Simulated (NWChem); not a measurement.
# C3H6Se; SMILES [SeH]C1CC1

```xyz
10

Se    -0.0345    -1.0216    -0.0436
C      0.0472     0.7984     0.5765
C     -0.7800     1.8180    -0.1520
C      0.7142     1.8642    -0.2404
H      1.3901    -1.3190     0.1863
H      0.0983     0.8910     1.6650
H     -1.2987     2.5693     0.4497
H     -1.3311     1.4919    -1.0387
H      1.1780     1.5649    -1.1840
H      1.2476     2.6511     0.3010
```
Atoms are numbered in this order, from 1.

Program: NWChem. Geometry: optimised at PBE0/def2-SVP. B3LYP is NWChem's, with the RPA form of VWN correlation.

For level B3LYP/def2-SVP:

| Item | Result |
|---|---|
| highest occupied level (eV) | -6.10 |
| orbital gap (eV) | 6.42 |

Question: What are these values for level PBE0/def2-SVP?

Answer: The highest occupied level (eV) comes out as -6.38 and the orbital gap (eV) is 6.92.
